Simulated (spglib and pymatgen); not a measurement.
CsSc(WO4)2: a form to analyse

Space group P-3m1 (No. 164); a = 5.9272 Å, b = 5.9272 Å, c = 8.1058 Å, α = 90.00°, β = 90.00°, γ = 120.00°

| atom | site | symmetry | x | y | z |
|---|---|---|---|---|---|
| Cs | 1a | -3m. | 0.0000 | 0.0000 | 0.0000 |
| Sc | 1b | -3m. | 0.0000 | 0.0000 | 0.5000 |
| W | 2d | 3m. | 0.3333 | 0.6667 | 0.2736 |
| O | 6i | .m. | 0.1642 | 0.3284 | 0.3434 |
| O | 2d | 3m. | 0.3333 | 0.6667 | 0.0541 |

Question: With the formal charges Cs +1, Sc +3, W +6, O -2, give the electrostatic site potentials and the Ewald energy per formula unit.

Answer: Ewald energy -611.25 eV per CsSc(WO4)2 (-58977 kJ/mol). Potentials: Cs (1a) -10.78 V, Sc (1b) -35.47 V, W (2d) -56.73 V, O (6i) 27.14 V, O (2d) 24.71 V (zero of potential: the cell average). This is the point-charge term alone, without repulsion, polarisation or covalency.

Coordinates from mp-1213157 of the Materials Project (computed, not measured). (spglib and pymatgen; tolerance 0.01 Å.)
